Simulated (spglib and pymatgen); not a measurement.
An unreduced description of a crystal follows.

```cif
data_Ag2Cl4Cs2
_chemical_formula_sum 'Ag2 Cl4 Cs2'
_space_group_name_H-M_alt 'P 1'
_space_group_IT_number 1
_cell_length_a 11.38969
_cell_length_b 9.89436
_cell_length_c 5.64150
_cell_angle_alpha 90.000
_cell_angle_beta 60.309
_cell_angle_gamma 141.445
loop_
_space_group_symop_operation_xyz
  'x, y, z'
loop_
_atom_site_label
_atom_site_type_symbol
_atom_site_fract_x
_atom_site_fract_y
_atom_site_fract_z
_atom_site_occupancy
Ag1 Ag 0.76307 0.25981 0.64158 1
Ag2 Ag 0.36189 0.66099 0.54276 1
Cl1 Cl 0.63156 0.39132 0.77309 1
Cl2 Cl 0.78759 0.23529 0.11706 1
Cl3 Cl 0.33737 0.68551 0.06728 1
Cl4 Cl 0.49340 0.52948 0.41125 1
Cs1 Cs 0.97798 0.04490 0.42667 1
Cs2 Cs 0.14698 0.87590 0.75767 1
```

Problem. Find the space group, the conventional cell and the occupied Wyckoff positions.

Solution. Orthorhombic, point group mmm, Pearson symbol oS16; the primitive cell holds 8 atoms. Sites, in one of the equivalent choices of origin:

Space group Cmcm (No. 63); a = 4.421 Å, b = 19.289 Å, c = 5.641 Å, α = β = γ = 90.00°

```json
[
 {"atom": "Cs", "site": "4c", "symmetry": "m2m", "x": "0.0000", "y": "0.5845", "z": "0.2500"},
 {"atom": "Ag", "site": "4c", "symmetry": "m2m", "x": "0.0000", "y": "0.2006", "z": "0.7500"},
 {"atom": "Cl", "site": "4c", "symmetry": "m2m", "x": "0.0000", "y": "0.2251", "z": "0.2500"},
 {"atom": "Cl", "site": "4c", "symmetry": "m2m", "x": "0.0000", "y": "0.0691", "z": "0.7500"}
]
```

Coordinates from mp-542772 of the Materials Project (computed, not measured). Worked out with spglib and pymatgen to 0.01 Å.
